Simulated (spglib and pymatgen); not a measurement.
Space group Cmcm (No. 63); a = 4.075 Å, b = 16.884 Å, c = 3.843 Å, α = 90.00°, β = 90.00°, γ = 90.00°

```json
[
 {"atom": "Yb", "site": "4c", "symmetry": "m2m", "x": "0.0000", "y": "0.1099", "z": "0.2500"},
 {"atom": "Si", "site": "4c", "symmetry": "m2m", "x": "0.0000", "y": "0.4596", "z": "0.2500"},
 {"atom": "Si", "site": "4c", "symmetry": "m2m", "x": "0.0000", "y": "0.2483", "z": "0.7500"},
 {"atom": "Ni", "site": "4c", "symmetry": "m2m", "x": "0.0000", "y": "0.3244", "z": "0.2500"}
]
```

Question: Generate every atomic position in the conventional cell.

Answer: 16 atoms, in fractional coordinates:

```json
[
 {"atom": "Yb", "x": "0.0000", "y": "0.1099", "z": "0.2500"},
 {"atom": "Yb", "x": "0.0000", "y": "0.8901", "z": "0.7500"},
 {"atom": "Yb", "x": "0.5000", "y": "0.3901", "z": "0.7500"},
 {"atom": "Yb", "x": "0.5000", "y": "0.6099", "z": "0.2500"},
 {"atom": "Si", "x": "0.0000", "y": "0.4596", "z": "0.2500"},
 {"atom": "Si", "x": "0.0000", "y": "0.5404", "z": "0.7500"},
 {"atom": "Si", "x": "0.5000", "y": "0.0404", "z": "0.7500"},
 {"atom": "Si", "x": "0.5000", "y": "0.9596", "z": "0.2500"},
 {"atom": "Si", "x": "0.0000", "y": "0.2483", "z": "0.7500"},
 {"atom": "Si", "x": "0.0000", "y": "0.7517", "z": "0.2500"},
 {"atom": "Si", "x": "0.5000", "y": "0.2517", "z": "0.2500"},
 {"atom": "Si", "x": "0.5000", "y": "0.7483", "z": "0.7500"},
 {"atom": "Ni", "x": "0.0000", "y": "0.3244", "z": "0.2500"},
 {"atom": "Ni", "x": "0.0000", "y": "0.6756", "z": "0.7500"},
 {"atom": "Ni", "x": "0.5000", "y": "0.1756", "z": "0.7500"},
 {"atom": "Ni", "x": "0.5000", "y": "0.8244", "z": "0.2500"}
]
```

Structure: Materials Project mp-972406, relaxed with DFT. Worked out with spglib and pymatgen to 0.01 Å.
